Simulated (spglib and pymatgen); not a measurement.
Space group P6₃/mmc (No. 194); a = b = 6.973 Å, c = 5.890 Å, α = β = 90.00°, γ = 120.00°

```tsv
atom	site	symmetry	x	y	z
Rb	2d	-6m2	0.6667	0.3333	0.2500
Ni	2a	-3m.	0.0000	0.0000	0.0000
Cl	6h	mm2	0.1573	0.3145	0.2500
```

Problem. Which reflections appear in the electron diffraction pattern down [011]?

Solution. one of each Friedel pair, out to 0.66 1/Å (kinematic intensities, thin crystal, no double diffraction; above 0.5 % of the strongest):

```json
[
 {"hkl": "100", "g (1/Å)": "0.166", "d (Å)": "6.039", "I (%)": "27"},
 {"hkl": "1 -1 1", "g (1/Å)": "0.237", "d (Å)": "4.216", "I (%)": "9.4"},
 {"hkl": "0 1 -1", "g (1/Å)": "0.237", "d (Å)": "4.216", "I (%)": "9.4"},
 {"hkl": "200", "g (1/Å)": "0.331", "d (Å)": "3.019", "I (%)": "17"},
 {"hkl": "1 -2 2", "g (1/Å)": "0.445", "d (Å)": "2.250", "I (%)": "3.6"},
 {"hkl": "3 -1 1", "g (1/Å)": "0.470", "d (Å)": "2.128", "I (%)": "0.5"},
 {"hkl": "2 1 -1", "g (1/Å)": "0.470", "d (Å)": "2.128", "I (%)": "0.5"},
 {"hkl": "2 -2 2", "g (1/Å)": "0.474", "d (Å)": "2.108", "I (%)": "100"},
 {"hkl": "0 2 -2", "g (1/Å)": "0.474", "d (Å)": "2.108", "I (%)": "100"},
 {"hkl": "300", "g (1/Å)": "0.497", "d (Å)": "2.013", "I (%)": "23"},
 {"hkl": "3 -2 2", "g (1/Å)": "0.554", "d (Å)": "1.804", "I (%)": "22"},
 {"hkl": "1 2 -2", "g (1/Å)": "0.554", "d (Å)": "1.804", "I (%)": "22"},
 {"hkl": "4 -1 1", "g (1/Å)": "0.621", "d (Å)": "1.611", "I (%)": "2.5"},
 {"hkl": "3 1 -1", "g (1/Å)": "0.621", "d (Å)": "1.611", "I (%)": "2.5"},
 {"hkl": "400", "g (1/Å)": "0.662", "d (Å)": "1.510", "I (%)": "3.4"}
]
```

Structure: Materials Project mp-23486, relaxed with DFT. By spglib and pymatgen, symprec 0.01 Å.
